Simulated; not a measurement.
# Cs on Ni(111): change of the work function, part 4 of 5

How does one ordered layer of Cs (fcc site) change the work function of Ni(111), and what dipole does each adsorbate carry?

Plane-wave DFT, PBE, built-in PAW.

So far, work function, upper face (eV): step 2 (the clean slab) 5.07; step 3 (the covered slab) 1.81; step 5 (the slab at 0.25 ML, atoms frozen) 1.81; step 6 (the substrate of the 0.25 ML cell alone) 5.08; step 7 (the adsorbate layer of the 0.25 ML cell alone) 2.07.

### Step 9. The same run with other settings: accuracy = "high" and basis.ecutwfc = "600 eV"

This step: plane-wave DFT, PBE, built-in PAW.

System of this step: Cs/Ni(111). The cell holds 17 atoms: 16 Ni and 1 Cs. Cell: a = 4.978 Å, b = 4.978 Å, c = 27.651 Å, α = 90.0°, β = 90.0°, γ = 60.0°. Vacuum lies along c.

A run with a changed input: it repeats the earlier run at 0.25 ML with accuracy to high and basis.ecutwfc to 600 eV; its output block differs too.

input.yaml

```yaml
crystal:
  lattice:
    - [4.9780317395, 0.0, 0.0]
    - [2.4890158698, 4.3111019473, 0.0]
    - [0.0, 0.0, 27.6511801208]
  atoms:
    - { symbol: Ni, position: [0.0, 0.0, 0.3254833957], spin: 0.7 }
    - { symbol: Ni, position: [0.1666666667, 0.1666666667, 0.3989801845], spin: 0.71 }
    - { symbol: Ni, position: [0.3333333333, 0.3333333333, 0.4722400205], spin: 0.71 }
    - { symbol: Ni, position: [0.0, 0.0, 0.544799134], spin: 0.7 }
    - { symbol: Ni, position: [0.0, 0.5, 0.3254833957], spin: 0.7 }
    - { symbol: Ni, position: [0.1666666667, 0.6666666667, 0.3989801845], spin: 0.71 }
    - { symbol: Ni, position: [0.3333333333, 0.8333333333, 0.4722400205], spin: 0.71 }
    - { symbol: Ni, position: [0.0, 0.5, 0.544799134], spin: 0.7 }
    - { symbol: Ni, position: [0.5, 0.0, 0.3254833957], spin: 0.7 }
    - { symbol: Ni, position: [0.6666666667, 0.1666666667, 0.3989801845], spin: 0.71 }
    - { symbol: Ni, position: [0.8333333333, 0.3333333333, 0.4722400205], spin: 0.71 }
    - { symbol: Ni, position: [0.5, 0.0, 0.544799134], spin: 0.7 }
    - { symbol: Ni, position: [0.5, 0.5, 0.3254833957], spin: 0.7 }
    - { symbol: Ni, position: [0.6666666667, 0.6666666667, 0.3989801845], spin: 0.71 }
    - { symbol: Ni, position: [0.8333333333, 0.8333333333, 0.4722400205], spin: 0.71 }
    - { symbol: Ni, position: [0.5, 0.5, 0.544799134], spin: 0.7 }
    - { symbol: Cs, position: [0.1666666667, 0.1666666667, 0.6745166043] }
magnetization:
  spin_polarized: true
kpoints:
  mp_grid: { grid: [7, 7, 1] }
hamiltonian:
  xc: pbe
scf:
  occupations: { method: fermi_dirac, width: 0.1 }
  convergence: { dr2_threshold: 1.0e-08 }
efield:
  axis: 3
  dipole_correction: true
  ramp_position: 0.97
  ramp_width: 0.06
relax:
  f_tol: 0.02
  max_steps: 60
  constraints: [{ sites: [0, 1, 4, 5, 8, 9, 12, 13] }]
output:
  bader: true
  dos: { projected: true, e_range: [-8, 4] }
  write_potential: true
  write_density: true
  volumetric_format: npy
accuracy: high
basis:
  ecutwfc: "600 eV"
```

The run is started by

```sh
$ dft run input.yaml --threads 4 --pin off --max-ram 12288MiB --backend cpu --events-out ev --progress --plain --runs-dir out
```

Numbers of over 12 decimals in the logs are rounded to 6 here.

Log:

```text
[...]
Crystal: 17 atoms, lattice volume = 593.417 Å³
Basis set: ecut = 600 eV, 19755 PW (Γ), exchange–correlation on 90×90×500 points (8 copies of the dense FFT grid, shifted against one another)
Bands: 185, of which v1, the nominal top of the filled ones, is band 149 counted from 1 (148 counted from 0)
Symmetry: 6 space group operations
k-points: 8 of 49 (time reversal used)
[...]
Starting moments: Σ|m| = 11.28 μB on 16 of 17 sites
[...]
SCF iter   1: F=—  HF=-99089.299435 eV  |F-HF|=—  |Δ(HF+E_count)|=         —  Δρ=2.41e-2 (↑1.03e-2 ↓2.41e-2)  dr2=2.38e1  dr2_m=8.20e-1  M=11.647 μB ∫|m|=12.278 μB  β_m=1.00  ethr=3.10e-3  p=-0.000 e·Å  D=-1.40e-7 V/Å  ΔV_dip=0.00 eV  dr2_dipole=3.84e0  V_vac-E_F(+/−)=7.15/7.15 eV  ⟨swp⟩=8.4  Hψ=15876  notcnv=0  defer=214
[...]
SCF iter  25: F=-99102.530002 eV  HF=-99102.530002 eV  |F-HF|=1.96e-9  |Δ(HF+E_count)|=   2.13e-8  Δρ=4.33e-7 (↑2.47e-7 ↓4.33e-7)  dr2=2.35e-9  dr2_m=1.09e-10  M=10.376 μB ∫|m|=11.987 μB  ethr=2.92e-12  p=0.337 e·Å  D=1.03e-1 V/Å  ΔV_dip=-2.84 eV  dr2_dipole=3.40e-10  V_vac-E_F(+/−)=2.24/5.08 eV  ⟨swp⟩=15.0  Hψ=25485  notcnv=0
SCF 1 converged in 25 iterations: F = -99102.530002 eV  dr2 = 2.35e-9
[...]
relax step   1: F+E_penalty+E_count = -99102.53000219 eV  Δ(F+E_penalty+E_count) = +0.000e0 eV  max|allowed force component| = 5.426e-1 eV/Å  Δτ_max = 0.0000 Å  (25 SCF iters, accepted)
[...]
SCF iter  16: F=-99102.580902 eV  HF=-99102.580902 eV  |F-HF|=3.06e-10  |Δ(HF+E_count)|=  1.16e-10  Δρ=3.35e-7 (↑1.79e-7 ↓3.35e-7)  dr2=1.39e-9  dr2_m=7.47e-11  M=10.348 μB ∫|m|=11.961 μB  ethr=2.48e-12  p=0.341 e·Å  D=1.04e-1 V/Å  ΔV_dip=-2.88 eV  dr2_dipole=4.19e-13  V_vac-E_F(+/−)=2.20/5.08 eV  ⟨swp⟩=12.8  Hψ=20768  notcnv=0
SCF 2 converged in 16 iterations: F = -99102.580902 eV  dr2 = 1.39e-9
[...]
relax step   2: F+E_penalty+E_count = -99102.58090247 eV  Δ(F+E_penalty+E_count) = -5.090e-2 eV  max|allowed force component| = 5.206e-1 eV/Å  Δτ_max = 0.0919 Å  (16 SCF iters, accepted)
SCF iter   1: F=—  HF=-99102.695673 eV  |F-HF|=—  |Δ(HF+E_count)|=         —  Δρ=2.55e-3 (↑1.25e-3 ↓2.55e-3)  dr2=1.68e-1  dr2_m=1.34e-2  M=10.247 μB ∫|m|=11.875 μB  β_m=1.00  ethr=1.07e-4  p=0.341 e·Å  D=1.04e-1 V/Å  ΔV_dip=-2.88 eV  dr2_dipole=1.15e-2  V_vac-E_F(+/−)=2.22/5.09 eV  ⟨swp⟩=7.6  Hψ=8751  notcnv=0  defer=215
[...]
SCF iter  16: F=-99102.684677 eV  HF=-99102.684677 eV  |F-HF|=7.32e-9  |Δ(HF+E_count)|=   3.59e-9  Δρ=4.36e-7 (↑1.07e-7 ↓4.36e-7)  dr2=5.79e-9  dr2_m=2.00e-10  M=10.262 μB ∫|m|=11.884 μB  ethr=3.37e-12  p=0.356 e·Å  D=1.08e-1 V/Å  ΔV_dip=-3.00 eV  dr2_dipole=1.69e-9  V_vac-E_F(+/−)=2.08/5.08 eV  ⟨swp⟩=11.5  Hψ=21975  notcnv=0
SCF 3 converged in 16 iterations: F = -99102.684677 eV  dr2 = 5.79e-9
[...]
relax step   3: F+E_penalty+E_count = -99102.68467711 eV  Δ(F+E_penalty+E_count) = -1.038e-1 eV  max|allowed force component| = 4.060e-1 eV/Å  Δτ_max = 0.1979 Å  (16 SCF iters, accepted)
[...]
relax step   4: F+E_penalty+E_count = -99102.74739051 eV  Δ(F+E_penalty+E_count) = -6.271e-2 eV  max|allowed force component| = 1.948e-1 eV/Å  Δτ_max = 0.1998 Å  (19 SCF iters, accepted)
[...]
relax step   5: F+E_penalty+E_count = -99102.76013014 eV  Δ(F+E_penalty+E_count) = -1.274e-2 eV  max|allowed force component| = 8.125e-2 eV/Å  Δτ_max = 0.0940 Å  (15 SCF iters, accepted)
SCF iter   1: F=—  HF=-99102.761992 eV  |F-HF|=—  |Δ(HF+E_count)|=         —  Δρ=3.11e-4 (↑2.79e-4 ↓3.11e-4)  dr2=2.20e-3  dr2_m=2.83e-4  M=10.072 μB ∫|m|=11.698 μB  β_m=1.00  ethr=8.24e-6  p=0.382 e·Å  D=1.17e-1 V/Å  ΔV_dip=-3.22 eV  dr2_dipole=9.69e-6  V_vac-E_F(+/−)=1.85/5.08 eV  ⟨swp⟩=5.1  Hψ=6880  notcnv=0  defer=138
[...]
SCF iter  17: F=-99102.762015 eV  HF=-99102.762015 eV  |F-HF|=2.24e-9  |Δ(HF+E_count)|=  4.80e-10  Δρ=1.99e-7 (↑4.19e-8 ↓1.99e-7)  dr2=1.13e-9  dr2_m=5.07e-11  M=10.063 μB ∫|m|=11.690 μB  ethr=1.00e-12  p=0.387 e·Å  D=1.18e-1 V/Å  ΔV_dip=-3.27 eV  dr2_dipole=2.99e-10  V_vac-E_F(+/−)=1.81/5.08 eV  ⟨swp⟩=10.1  Hψ=19058  notcnv=0
SCF 6 converged in 17 iterations: F = -99102.762015 eV  dr2 = 1.13e-9
relax step   6: F+E_penalty+E_count = -99102.76201535 eV  Δ(F+E_penalty+E_count) = -1.885e-3 eV  max|allowed force component| = 7.443e-3 eV/Å  Δτ_max = 0.0483 Å  (17 SCF iters, accepted)
[...]
SCF converged after 17 iterations
Magnetization: 10.0633 μB (153.5316 up, 143.4684 down)
Absolute magnetization: 11.7023 μB (∫|ρ↑−ρ↓|, with the PAW one-centre terms)
[...]
Per-site moments (μB) at R_I (Å): [(0.702701, 1.026719), (0.709207, 1.026719), (0.687383, 1.016817), (0.583366, 1.016817), (0.702701, 1.026719), (0.707880, 1.019809), (0.687383, 1.016817), (0.583366, 1.016817), (0.702701, 1.026719), (0.707880, 1.019809), (0.687383, 1.016817), (0.583366, 1.016817), (0.698626, 1.026719), (0.707880, 1.019809), (0.691804, 1.019809), (0.617375, 1.026941), (-0.00927686, 1.357584)]
Free energy (F): -99102.762015 eV
[...]
Internal energy: -99101.814855 eV  (E = F + TS)
E sigma→0 (E₀):  -99102.288435 eV
Entropy (-TS):   -0.947161 eV (-55.715 meV/atom)
Fermi energy:    3.872031 eV
Dipole field:    D = 0.118121 V/Å  (p = 0.387369 e·Å, saw-weighted, corrected)
Work function:   Φ+ = 1.8088 eV   Φ− = 5.0750 eV
[...]
--- Forces (eV/Å), atoms counted from 1 ---
  atom   1  Ni     0.00107048     0.00061804     0.14337256
  atom   2  Ni    -0.00000000    -0.00000000    -0.10559438
  atom   3  Ni     0.00074841     0.00043210    -0.00378351
  atom   4  Ni    -0.00332915    -0.00192209     0.00206150
  atom   5  Ni    -0.00000000    -0.00123608     0.14337256
  atom   6  Ni     0.01758167    -0.01015078    -0.15630220
  atom   7  Ni    -0.00000000    -0.00086419    -0.00378351
  atom   8  Ni     0.00000000     0.00384417     0.00206150
  atom   9  Ni    -0.00107048     0.00061804     0.14337256
  atom  10  Ni     0.00000000     0.02030156    -0.15630220
  atom  11  Ni    -0.00074841     0.00043210    -0.00378351
  atom  12  Ni     0.00332915    -0.00192209     0.00206150
  atom  13  Ni     0.00000000    -0.00000000     0.15012038
  atom  14  Ni    -0.01758167    -0.01015078    -0.15630220
  atom  15  Ni    -0.00000000     0.00000000    -0.00193565
  atom  16  Ni    -0.00000000     0.00000000    -0.00608262
  atom  17  Cs     0.00000000    -0.00000000     0.00744340
  max |Σ_I F_I| component: 3.80e-6 eV/Å
--- Band table (eV; the first three rows and the last of 16) ---
  k-point 0 ↑: bands = [... 145 lower, 3.3303, 3.4584, 3.4593, 3.4593, 3.5199, 3.5199, 3.5248, 3.6462, ... 32 higher]
  k-point 1 ↑: bands = [... 145 lower, 3.3279, 3.3285, 3.3776, 3.3879, 3.3944, 3.4398, 3.4417, 3.6390, ... 32 higher]
  k-point 2 ↑: bands = [... 145 lower, 3.1968, 3.2371, 3.2571, 3.2581, 3.2774, 3.3136, 3.3437, 3.3497, ... 32 higher]
  k-point 7 ↓: bands = [... 145 lower, 3.9364, 3.9422, 3.9469, 3.9562, 3.9977, 4.0105, 4.0137, 4.0375, ... 32 higher]
--- Relaxed structure (6 steps of the walk, 6 accepted, 0 SCFs on fresh bases) ---
  F+E_penalty+E_count = -99102.76201535 eV   max|allowed force component| = 7.443e-3 eV/Å
  atoms:
[...]
- { symbol: Ni, position: [0.166667, 0.166667, 0.3989801845] }
    - { symbol: Ni, position: [0.333687, 0.333687, 0.472493] }
    - { symbol: Ni, position: [-0.00110366, -0.00110366, 0.544760] }
    - { symbol: Ni, position: [0.0, 0.500000, 0.3254833957] }
    - { symbol: Ni, position: [0.166667, 0.666667, 0.3989801845] }
    - { symbol: Ni, position: [0.333687, 0.832627, 0.472493] }
    - { symbol: Ni, position: [-0.00110366, 0.502207, 0.544760] }
    - { symbol: Ni, position: [0.500000, -1.7959490104087922e-17, 0.3254833957] }
    - { symbol: Ni, position: [0.666667, 0.166667, 0.3989801845] }
    - { symbol: Ni, position: [0.832627, 0.333687, 0.472493] }
    - { symbol: Ni, position: [0.502207, -0.00110366, 0.544760] }
    - { symbol: Ni, position: [0.5, 0.500000, 0.3254833957] }
    - { symbol: Ni, position: [0.666667, 0.666667, 0.3989801845] }
    - { symbol: Ni, position: [0.833333, 0.833333, 0.471734] }
    - { symbol: Ni, position: [0.5, 0.500000, 0.546599] }
    - { symbol: Cs, position: [0.166667, 0.166667, 0.651669] }
--- Bader charges: 17 sites ---
  site symbol  charge [e]  shift [e]    m [muB]
     0     Ni     -0.0261     0.0001     0.6584
     1     Ni      0.0280     0.0001     0.6695
     2     Ni      0.0215     0.0001     0.6492
     3     Ni     -0.1472     0.0001     0.5363
     4     Ni     -0.0261     0.0001     0.6584
     5     Ni      0.0257     0.0001     0.6678
     6     Ni      0.0216     0.0001     0.6492
     7     Ni     -0.1472     0.0001     0.5363
     8     Ni     -0.0261     0.0001     0.6584
     9     Ni      0.0257     0.0001     0.6678
    10     Ni      0.0216     0.0001     0.6492
    11     Ni     -0.1471     0.0001     0.5363
    12     Ni     -0.0268     0.0001     0.6543
    13     Ni      0.0257     0.0001     0.6678
    14     Ni      0.0208     0.0001     0.6545
    15     Ni     -0.1483     0.0000     0.5686
    16     Cs      0.5043     0.0000    -0.0189
  estimated error of the sums over rays = 3.2e-4 e
```

The job ended after 23 min (4 threads of Arm Neoverse V1, shared host; peak memory 5.4 GiB; 87 min of CPU time).

Relaxation path:

| step | energy less that of the first step (eV) | largest force component (eV/Å) |
| --- | --- | --- |
| 1 | 0.0000 | 0.5426 |
| 2 | -0.0509 | 0.5206 |
| 3 | -0.1547 | 0.4060 |
| 4 | -0.2174 | 0.1948 |
| 5 | -0.2301 | 0.0812 |
| 6 | -0.2320 | 0.0074 |

The run keeps the 6 symmetry operations that it works with, so distortions that break them were not tested.

The atoms that moved most (Å):

| atom | dx | dy | dz | length |
| --- | --- | --- | --- | --- |
| Cs17 | 0.000 | 0.000 | -0.632 | 0.632 |
| Ni16 | 0.000 | 0.000 | 0.050 | 0.050 |
| Ni15 | 0.000 | 0.000 | -0.014 | 0.014 |
| Ni4 | -0.008 | -0.005 | -0.001 | 0.010 |
| Ni12 | 0.008 | -0.005 | -0.001 | 0.010 |
| Ni8 | 0.000 | 0.010 | -0.001 | 0.010 |
| Ni7 | 0.000 | -0.003 | 0.007 | 0.008 |
| Ni11 | -0.003 | 0.002 | 0.007 | 0.008 |

Final coordinates:

```
Ni Cs
1.0
     4.97803    0.00000    0.00000
     2.48902    4.31110    0.00000
     0.00000    0.00000   27.65118
Ni Cs
16 1
Direct
  0.00000 0.00000 0.32548
  0.16667 0.16667 0.39898
  0.33369 0.33369 0.47249
  0.99890 0.99890 0.54476
  0.00000 0.50000 0.32548
  0.16667 0.66667 0.39898
  0.33369 0.83263 0.47249
  0.99890 0.50221 0.54476
  0.50000 0.00000 0.32548
  0.66667 0.16667 0.39898
  0.83263 0.33369 0.47249
  0.50221 0.99890 0.54476
  0.50000 0.50000 0.32548
  0.66667 0.66667 0.39898
  0.83333 0.83333 0.47173
  0.50000 0.50000 0.54660
  0.16667 0.16667 0.65167
```

Numbers from this step:

```yaml
energy_at_zero_smearing: -99102.2884 eV
total_moment: 10.06 μB
work_function_upper_face: 1.809 eV
work_function_lower_face: 5.075 eV
dipole_along_the_normal: 0.3874 e·Å
step_between_the_vacuum_levels: -3.266 eV
```

The density of states has structure finer than the step of the table below, so its rows give means over 0.25 eV, whole bins alone (the curve runs from -8 to 1.98 eV). Peaks (eV: height): total -2.050: 70.7, -1.590: 74.5, -1.380: 58.2, -1.230: 79.3, -0.960: 76.5, -0.780: 57.9, -0.570: 67.0; up -2.230: 43.8, -2.050: 43.9, -1.590: 37.4, -1.230: 39.2, -0.780: 39.5, -0.660: 42.0, -0.570: 42.0; down -1.620: 37.2, -1.380: 44.0, -1.230: 40.2, -0.960: 52.4, -0.600: 34.1, -0.450: 33.7, 0.180: 44.7.

Density of states against energy, zero at the Fermi level; means over each step; values in states/eV a cell:

| energy (eV) | total | up | down |
| --- | --- | --- | --- |
| -7.75 | 0.900 | 0.450 | 0.451 |
| -7.50 | 0.951 | 0.478 | 0.473 |
| -7.25 | 1.41 | 0.661 | 0.749 |
| -7.00 | 2.07 | 1.06 | 1.01 |
| -6.75 | 2.38 | 1.36 | 1.03 |
| -6.50 | 1.68 | 0.851 | 0.826 |
| -6.25 | 2.93 | 1.49 | 1.44 |
| -6.00 | 0.963 | 0.493 | 0.469 |
| -5.75 | 2.23 | 1.34 | 0.885 |
| -5.50 | 4.51 | 2.29 | 2.22 |
| -5.25 | 3.78 | 1.88 | 1.90 |
| -5.00 | 2.84 | 1.77 | 1.06 |
| -4.75 | 8.37 | 5.31 | 3.07 |
| -4.50 | 11.0 | 6.87 | 4.10 |
| -4.25 | 11.6 | 6.64 | 4.91 |
| -4.00 | 20.5 | 13.4 | 7.09 |
| -3.75 | 21.8 | 14.5 | 7.33 |
| -3.50 | 21.7 | 12.6 | 9.10 |
| -3.25 | 27.1 | 14.0 | 13.1 |
| -3.00 | 23.7 | 12.2 | 11.5 |
| -2.75 | 27.5 | 16.8 | 10.8 |
| -2.50 | 33.2 | 19.8 | 13.4 |
| -2.25 | 40.2 | 28.0 | 12.2 |
| -2.00 | 46.6 | 26.8 | 19.8 |
| -1.75 | 39.3 | 15.6 | 23.7 |
| -1.50 | 51.5 | 20.6 | 30.9 |
| -1.25 | 45.3 | 24.1 | 21.2 |
| -1.00 | 46.0 | 27.1 | 18.9 |
| -0.75 | 48.8 | 33.4 | 15.4 |
| -0.50 | 45.7 | 19.1 | 26.6 |
| -0.25 | 23.7 | 3.05 | 20.7 |
| 0.00 | 29.8 | 3.46 | 26.3 |
| 0.25 | 26.7 | 2.21 | 24.5 |
| 0.50 | 9.41 | 4.25 | 5.16 |
| 0.75 | 8.33 | 3.87 | 4.46 |
| 1.00 | 8.58 | 2.96 | 5.62 |
| 1.25 | 4.68 | 1.92 | 2.76 |
| 1.50 | 10.4 | 6.27 | 4.15 |
| 1.75 | 7.86 | 3.87 | 3.99 |

Projected DOS per atom over height of the atomic layer and energy from the Fermi level. Layers: Ni4 Ni4 Ni4 Ni4 Cs from below.

Values in states/eV, 22 rows by 5 columns, each cell a mean:
```
0.28 0.24 0.24 0.27 0.12
0.26 0.23 0.25 0.28 0.55
0.36 0.32 0.33 0.38 0.87
0.89 0.86 0.85 0.82 0.60
1.82 1.73 1.69 1.78 0.49
2.81 2.37 2.58 3.08 0.19
3.28 2.50 2.36 2.94 0.19
3.51 2.58 2.63 3.11 0.32
2.96 2.17 2.16 3.38 0.15
2.41 2.40 2.36 2.41 0.05
1.58 1.87 1.82 1.64 0.02
1.24 1.71 1.74 1.23 0.01
0.93 1.56 1.56 0.96 0.01
0.64 1.31 1.31 0.65 0.03
0.42 0.77 0.77 0.43 0.03
0.19 0.26 0.26 0.20 0.02
0.21 0.28 0.28 0.22 0.03
0.06 0.11 0.11 0.07 0.01
0.11 0.17 0.17 0.12 0.02
0.10 0.16 0.16 0.10 0.02
0.05 0.11 0.11 0.05 0.01
0.02 0.09 0.09 0.02 0.01
```
Columns: height of the atomic layer (Å) from 9 to 18.0 (not evenly spaced); rows upwards: energy from the Fermi level (eV) from -7.96 to 1.95.

Projected DOS per atom, spin up over height of the atomic layer and energy from the Fermi level. Layers: Ni4 Ni4 Ni4 Ni4 Cs from below.

Values in states/eV, 22 rows by 5 columns, each cell a mean:
```
0.10 0.08 0.08 0.10 0.05
0.14 0.11 0.12 0.15 0.28
0.11 0.13 0.13 0.12 0.43
0.18 0.13 0.14 0.21 0.25
0.14 0.14 0.15 0.17 0.32
1.18 1.23 1.36 1.46 0.11
2.08 1.51 1.43 1.89 0.05
1.50 1.23 1.20 1.31 0.15
1.67 0.96 0.99 1.74 0.09
1.71 1.53 1.50 1.69 0.03
0.89 1.09 1.06 0.89 0.01
0.76 0.83 0.85 0.74 0.00
0.60 1.01 1.00 0.58 0.00
0.42 0.83 0.82 0.41 0.01
0.24 0.51 0.50 0.24 0.02
0.11 0.17 0.17 0.11 0.01
0.12 0.15 0.15 0.12 0.02
0.03 0.06 0.06 0.03 0.00
0.06 0.09 0.09 0.06 0.01
0.05 0.08 0.08 0.05 0.01
0.02 0.06 0.06 0.02 0.00
0.01 0.04 0.04 0.01 0.00
```
Columns: height of the atomic layer (Å) from 9 to 18.0 (not evenly spaced); rows upwards: energy from the Fermi level (eV) from -7.96 to 1.95.

Projected DOS per atom, spin down over height of the atomic layer and energy from the Fermi level. Layers: Ni4 Ni4 Ni4 Ni4 Cs from below.

Values in states/eV, 22 rows by 5 columns, each cell a mean:
```
0.18 0.15 0.16 0.17 0.07
0.12 0.12 0.13 0.13 0.27
0.25 0.19 0.20 0.25 0.45
0.71 0.73 0.71 0.60 0.36
1.68 1.58 1.54 1.61 0.17
1.64 1.14 1.22 1.62 0.07
1.20 0.99 0.94 1.05 0.14
2.01 1.35 1.43 1.80 0.17
1.28 1.22 1.17 1.64 0.07
0.71 0.87 0.85 0.72 0.02
0.69 0.78 0.76 0.75 0.00
0.47 0.88 0.89 0.49 0.00
0.33 0.55 0.56 0.38 0.01
0.22 0.48 0.49 0.24 0.01
0.18 0.26 0.27 0.19 0.02
0.08 0.09 0.09 0.08 0.01
0.10 0.13 0.13 0.10 0.01
0.03 0.05 0.05 0.03 0.00
0.06 0.09 0.08 0.06 0.01
0.05 0.08 0.08 0.05 0.01
0.02 0.06 0.06 0.02 0.01
0.01 0.04 0.04 0.01 0.00
```
Columns: height of the atomic layer (Å) from 9 to 18.0 (not evenly spaced); rows upwards: energy from the Fermi level (eV) from -7.96 to 1.95.

| quantity | this run | earlier run | difference |
| --- | --- | --- | --- |
| work function, upper face (eV) | 1.809 | 1.808 | 4.3e-4 |
| work function, lower face (eV) | 5.075 | 5.076 | -8.0e-4 |
| dipole along the normal (e·Å) | 0.3874 | 0.3875 | -1.4e-4 |
| total moment (μB) | 10.06 | 10.06 | 0.0036 |

Nothing in the table moves by 0.01 in its unit (for the dipole 0.5 % and 5e-5 e·Å). The run took 108 SCF cycles against 95.

(Continued in part 5 of 5.)

[Logs are printed without paths, hosts, clocks, repeated set-up lines and the standing remarks that a program may print on its own settings, such as how far it seeks lower states.]

[Hosts, paths, dates, database ids (printed as entryN), source tags and the programs' standing remarks are cut or masked in the printed files.]

[Maps of the electrostatic potential energy from the program leave out the sawtooth potential of an applied field or a dipole correction, so their vacuum need not be flat; planar profiles and work functions include it.]

[The density of states shown here was stored with 400 of the rows of the run's finer table, so its peaks can read low, often by over a quarter, or be missed, and its means over a window can be off by a tenth or more.]
